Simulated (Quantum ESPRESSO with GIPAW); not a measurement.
# From a shielding tensor to span, skew and asymmetry: 19F in Cs3GaF6

A GIPAW calculation (PBEsol, plane-wave PAW, Quantum ESPRESSO with GIPAW in a patched development version; no macroscopic shape term) gives this shielding tensor, in ppm and Cartesian axes, for one F site of Cs3GaF6 (atom 5; bound to GaCs5; site symmetry 4mm):

```
    191.96        0.00        0.00
      0.00      191.96        0.00
      0.00        0.00      319.25
```

The cell is the Fm-3m form of a database entry, atoms relaxed, static and at 0 K, with no spin-orbit coupling beside its heavy atoms.

Reference lines, from the same functional and files: 19F: δ = (90.6 − σ) / 1.258, zero at CFCl3, fitted to 14 measured values, from BaF2, BaLiF3, CdF2, InF3, K3YF6, KF, LiF, MgF2 and NaF and others, with a scatter of 7.1 ppm r.m.s. (CaF2 and ScF3 fall off this line, as semilocal functionals put their cations' empty d or f shells too low, and are left out), on σ without the shape term. Kinds of site that fitted badly were split off after the misses were seen, so the scatter is that of the points kept.

**Task.** Find the isotropic shielding, the principal values, span and skew, and the reduced anisotropy and asymmetry, and turn them into shifts.

1. The isotropic value is a third of the trace: (191.96 + 191.96 + 319.25) / 3 = 234.4 ppm.

2. Line positions depend to first order on the symmetric part alone, (σ + σᵀ)/2, which here differs from the tensor by rounding at most. Less the isotropic value it is

```
    -42.43        0.00        0.00
      0.00      -42.43        0.00
      0.00        0.00       84.86
```

3. For this traceless matrix D, let p = tr(D²)/6 = 1800 and q = det(D)/2 = 76387. With φ = arccos(q / p^(3/2)) / 3 = 0.00°, the eigenvalues are 2√p cos(φ + 120°·m): 84.9, -42.4 and -42.4. So σ11 = 192.0, σ22 = 192.0 and σ33 = 319.2 ppm.

4. Span Ω = σ33 − σ11 = 127.3 ppm. Skew κ = 3(σ_iso − σ22)/Ω = 1.00.

5. In the Haeberlen order, zz is the value farthest from σ_iso (319.2), yy the nearest (192.0). The reduced anisotropy is σ_zz − σ_iso = 84.9 ppm and η = (σ_yy − σ_xx)/(σ_zz − σ_iso) = 0.00. η = 0 and κ = ±1 follow from the axis through the site.

6. On the shift scale δ = (90.6 − σ) / 1.258: δ_iso = -114.4 ppm, δ11 = -80.6, δ22 = -80.6, δ33 = -181.9 ppm. From the shielding alone, a static powder pattern of a rigid site has its edges at δ11 and δ33 and its peak at δ22; dipolar couplings among these abundant spins would blur it. The line's scatter, 7.1 ppm, is the least error to expect on δ_iso. The slope was fitted to isotropic values, so its use on principal values is an assumption.

Wall times in the study that this comes from, which may hold more runs than are used here (PBEsol, Cs3GaF6, 10 atoms), all on 4 MPI ranks of Arm Neoverse V1, shared host:

| program | run | k-mesh | cutoff | runs | wall time |
| --- | --- | --- | --- | --- | --- |
| Quantum ESPRESSO's pw.x | SCF | 3×3×3 | 70 Ry | 4 | 52 to 83 s each |
| Quantum ESPRESSO's pw.x | relaxation of atoms | 2×2×2 | 60 Ry | 1 | 73 s |
| Quantum ESPRESSO's gipaw.x | NMR shieldings | 3×3×3 | 70 Ry | 3 | 10 min each |
| Quantum ESPRESSO's pw.x | SCF (altered settings) | 2×2×2 | 70 Ry | 1 | 64 s |
| Quantum ESPRESSO's gipaw.x | NMR shieldings (altered settings) | 2×2×2 | 70 Ry | 1 | 7.2 min |
| Quantum ESPRESSO's pw.x | SCF (altered settings) | 3×3×3 | 35 Ry | 1 | 21 s |
| Quantum ESPRESSO's gipaw.x | NMR shieldings (altered settings) | 3×3×3 | 35 Ry | 1 | 2.5 min |

Each time is that of one step. Some steps read the files of earlier runs, which need not all be listed here.

[Banner, clock, file and message-heading lines were taken out of the pw.x and gipaw.x logs.]

[Logs are printed without paths, hosts, clocks, repeated set-up lines and the standing remarks that a program may print on its own settings, such as how far it seeks lower states.]

[Hosts, paths, dates, database ids (printed as entryN), source tags and the programs' standing remarks are cut or masked in the printed files.]

[This study's Quantum ESPRESSO runs used a patched development version (8.0dev).]
